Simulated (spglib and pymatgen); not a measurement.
# CeB2ClO4: one structure

This cell was written in a non-standard basis with a shifted origin.

```
CELL_PARAMETERS angstrom
      2.37311    -5.18647     8.11994
      6.26298     6.34845     0.00000
      2.01225     6.34845     0.00000
ATOMIC_POSITIONS crystal
  B  0.47956 0.08399 0.41380
  B  0.82288 0.00980 0.91945
  B  0.77674 0.45373 0.64278
  B  0.43342 0.52792 0.13713
  Ce 0.40690 0.78768 0.25347
  Ce 0.84940 0.75004 0.80311
  Cl 0.17217 0.37178 0.66757
  Cl 0.08413 0.16594 0.38901
  O  0.83800 0.18928 0.55424
  O  0.70673 0.53033 0.69107
  O  0.44956 0.85011 0.80316
  O  0.44486 0.43038 0.05792
  O  0.41830 0.34844 0.50234
  O  0.81144 0.10734 0.99866
  O  0.54957 0.00739 0.36551
  O  0.80674 0.68761 0.25342
```

Determine the space group and list the independent atoms.

Triclinic, point group -1, Pearson symbol aP16; the primitive cell holds 16 atoms. Sites, in one of the equivalent choices of origin:

Space group P-1 (No. 2); a = 4.251 Å, b = 6.660 Å, c = 8.204 Å, α = 81.95°, β = 89.06°, γ = 72.41°

```
atom  site  symmetry       x       y       z
----  ----  --------  ------  ------  ------
Ce      2i         1  0.2024  0.0347  0.2212
B       2i         1  0.4357  0.4374  0.1947
B       2i         1  0.1665  0.3492  0.8514
Cl      2i         1  0.1469  0.1982  0.5440
O       2i         1  0.0973  0.4653  0.1786
O       2i         1  0.5218  0.6256  0.1833
O       2i         1  0.1600  0.1543  0.9214
O       2i         1  0.6303  0.2365  0.2098
```

The structure is the DFT-relaxed one (GGA, GGA+U or r2SCAN) of Materials Project entry mp-556519. Worked out with spglib and pymatgen to 0.01 Å.
